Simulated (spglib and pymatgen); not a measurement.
## NaTbO₂ in I4₁/amd

Space group I4₁/amd, origin choice 1 (No. 141); a = 4.6071 Å, b = 4.6071 Å, c = 10.3155 Å, α = 90.00°, β = 90.00°, γ = 90.00°

```json
[
 {"atom": "Na", "site": "4a", "symmetry": "-4m2", "x": "0.0000", "y": "0.0000", "z": "0.0000"},
 {"atom": "Tb", "site": "4b", "symmetry": "-4m2", "x": "0.0000", "y": "0.0000", "z": "0.5000"},
 {"atom": "O", "site": "8e", "symmetry": "2mm.", "x": "0.0000", "y": "0.0000", "z": "0.2776"}
]
```

The cell is strained by +2 % along [100]; perpendicular directions and fractional coordinates are kept.

Give the symmetry of the changed crystal and its independent sites.

Orthorhombic, point group mmm (order 8, from 16), Pearson symbol oI16. (No energy is implied.) Sites in one of the equivalent settings:

Space group Imma (No. 74); a = 4.6071 Å, b = 4.6992 Å, c = 10.3155 Å, α = β = γ = 90.00°

```
atom  site  symmetry       x       y       z
----  ----  --------  ------  ------  ------
Na      4e       mm2  0.0000  0.2500  0.1250
Tb      4e       mm2  0.0000  0.2500  0.6250
O       4e       mm2  0.0000  0.2500  0.4026
O       4e       mm2  0.0000  0.7500  0.1526
```

Coordinates from mp-6964 of the Materials Project (computed, not measured). Worked out with spglib and pymatgen to 0.01 Å.
